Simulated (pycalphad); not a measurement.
CALPHAD calculation (pycalphad, COST 507 light-alloy database (1999)), 1 atm. No gas phase is included, though pure Zn would boil below 1177 °C. These are 1990s assessments: newer ones move some temperatures and phases. Kinetics are ignored, which matters at the lower temperatures.

**Question.** How does the equilibrium phase assembly of Al-81.6Zn (at.%) change on cooling from 1177 °C to 77 °C?

**Answer.** 
```csv
T (°C),phases above,phases below
415.2,liquid,fcc + liquid
380.8,fcc + liquid,fcc + hcp (Zn)
```
Changes were sought between steps of 25 K, so a narrower field can be missed.
